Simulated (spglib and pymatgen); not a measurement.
```cif
data_As4BrKO6
_chemical_formula_sum 'K1 As4 Br1 O6'
_space_group_name_H-M_alt 'P6/mmm'
_space_group_IT_number 191
_space_group_name_Hall '-P 6 2'
_cell_length_a 5.34715
_cell_length_b 5.34715
_cell_length_c 9.23111
_cell_angle_alpha 90.000
_cell_angle_beta 90.000
_cell_angle_gamma 120.000
loop_
_atom_site_label
_atom_site_type_symbol
_atom_site_symmetry_multiplicity
_atom_site_Wyckoff_symbol
_atom_site_fract_x
_atom_site_fract_y
_atom_site_fract_z
_atom_site_occupancy
K1 K 1 b 0.00000 0.00000 0.50000 1
As1 As 4 h 0.33333 0.66667 0.20780 1
Br1 Br 1 a 0.00000 0.00000 0.00000 1
O1 O 6 i 0.50000 0.50000 0.31588 1
```

**Question.** Compute the powder pattern for Fe Kα radiation (λ = 1.93735 Å).

**Answer.** Simulated powder pattern, Fe Kα, λ = 1.93735 Å (kinematic, ideal powder, no thermal factors, no anomalous dispersion; the 30 strongest lines at most, above 1 %, up to 2θ = 90°):

| 2θ (°) | d (Å) | I/Imax (%) | hkl |
|---|---|---|---|
| 12.05 | 9.231 | 14 | (0001) |
| 24.15 | 4.631 | 6.9 | (1 0 -1 0) |
| 24.23 | 4.616 | 24 | (0002) |
| 34.47 | 3.269 | 100 | (1 0 -1 2) |
| 36.70 | 3.077 | 1.2 | (0003) |
| 42.48 | 2.674 | 57 | (1 1 -2 0) |
| 44.32 | 2.568 | 12 | (1 1 -2 1) |
| 44.42 | 2.563 | 9.1 | (1 0 -1 3) |
| 49.51 | 2.313 | 7.1 | (1 1 -2 2) |
| 49.64 | 2.308 | 5.4 | (0004) |
| 55.82 | 2.070 | 12 | (2 0 -2 2) |
| 57.37 | 2.018 | 13 | (1 1 -2 3) |
| 63.15 | 1.850 | 13 | (2 0 -2 3) |
| 63.29 | 1.846 | 2.7 | (0005) |
| 67.35 | 1.747 | 14 | (1 1 -2 4) |
| 68.78 | 1.715 | 1.2 | (1 0 -1 5) |
| 72.58 | 1.637 | 23 | (2 1 -3 2) |
| 77.74 | 1.544 | 11 | (3 0 -3 0) |
| 79.03 | 1.522 | 2.3 | (3 0 -3 1) |
| 79.09 | 1.521 | 4.3 | (2 1 -3 3) |
| 79.23 | 1.519 | 17 | (1 1 -2 5) |
| 82.86 | 1.464 | 2.0 | (3 0 -3 2) |
| 84.30 | 1.444 | 3.3 | (2 0 -2 5) |
| 89.19 | 1.380 | 3.9 | (3 0 -3 3) |

The structure is the DFT-relaxed one (GGA, GGA+U or r2SCAN) of Materials Project entry mp-23083. Analysis: spglib and pymatgen, 0.01 Å.
